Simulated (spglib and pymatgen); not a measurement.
Simulated powder pattern, Fe Kα, λ = 1.93735 Å (kinematic, ideal powder, no thermal factors, no anomalous dispersion; the 14 strongest lines at most, above 1 %, up to 2θ = 90°):

```json
[
 {"2θ (°)": "15.96", "I/Imax (%)": "25"},
 {"2θ (°)": "26.71", "I/Imax (%)": "14"},
 {"2θ (°)": "32.25", "I/Imax (%)": "14"},
 {"2θ (°)": "33.19", "I/Imax (%)": "22"},
 {"2θ (°)": "33.36", "I/Imax (%)": "100"},
 {"2θ (°)": "33.71", "I/Imax (%)": "68"},
 {"2θ (°)": "34.26", "I/Imax (%)": "62"},
 {"2θ (°)": "39.08", "I/Imax (%)": "35"},
 {"2θ (°)": "39.57", "I/Imax (%)": "46"},
 {"2θ (°)": "40.17", "I/Imax (%)": "51"},
 {"2θ (°)": "44.71", "I/Imax (%)": "24"},
 {"2θ (°)": "55.71", "I/Imax (%)": "18"},
 {"2θ (°)": "56.83", "I/Imax (%)": "18"},
 {"2θ (°)": "60.78", "I/Imax (%)": "19"}
]
```

Q: Which structure gives this pattern?
A. MnBiAsO5, P-1 (No. 2), a = 5.4744 Å, b = 7.0110 Å, c = 7.0351 Å, α = 109.34°, β = 96.68°, γ = 108.99°
B. Cu4As3PbO12, P-1 (No. 2), a = 5.3028 Å, b = 8.5633 Å, c = 11.5200 Å, α = 90.47°, β = 90.10°, γ = 93.75°
C. Bi6P4PbO20, P-1 (No. 2), a = 7.0532 Å, b = 7.7398 Å, c = 9.2984 Å, α = 107.12°, β = 93.19°, γ = 111.96°
D. Bi6As4PbO20, P-1 (No. 2), a = 7.2012 Å, b = 7.9943 Å, c = 9.5071 Å, α = 106.76°, β = 93.78°, γ = 111.98°

A: D, Bi6As4PbO20, P-1 (No. 2), a = 7.2012 Å, b = 7.9943 Å, c = 9.5071 Å, α = 106.76°, β = 93.78°, γ = 111.98°

Other candidates: Bi6P4PbO20, DFT-relaxed, Materials Project mp-505697; MnBiAsO5, DFT-relaxed, Materials Project mp-554839; Cu4As3PbO12, DFT-relaxed, Materials Project mp-1202558.

The structure is the DFT-relaxed one (GGA, GGA+U or r2SCAN) of Materials Project entry mp-1214311. (spglib and pymatgen; tolerance 0.01 Å.)
